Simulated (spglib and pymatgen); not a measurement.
Space group Cmmm (No. 65); a = 5.1505 Å, b = 8.4488 Å, c = 4.0264 Å, α = β = γ = 90.00°

```tsv
atom	site	symmetry	x	y	z
La	2b	mmm	0.0000	0.5000	0.0000
Al	2d	mmm	0.5000	0.5000	0.5000
Ni	4i	m2m	0.0000	0.1694	0.0000
Ni	4f	..2/m	0.2500	0.2500	0.5000
```

List all atoms of the conventional cell.

12 atoms, in fractional coordinates:

```
atom       x       y       z
----  ------  ------  ------
La    0.0000  0.5000  0.0000
La    0.5000  0.0000  0.0000
Al    0.0000  0.0000  0.5000
Al    0.5000  0.5000  0.5000
Ni    0.0000  0.1694  0.0000
Ni    0.0000  0.8306  0.0000
Ni    0.5000  0.3306  0.0000
Ni    0.5000  0.6694  0.0000
Ni    0.2500  0.2500  0.5000
Ni    0.2500  0.7500  0.5000
Ni    0.7500  0.2500  0.5000
Ni    0.7500  0.7500  0.5000
```

The structure is the DFT-relaxed one (GGA, GGA+U or r2SCAN) of Materials Project entry mp-1222929. By spglib and pymatgen, symprec 0.01 Å.
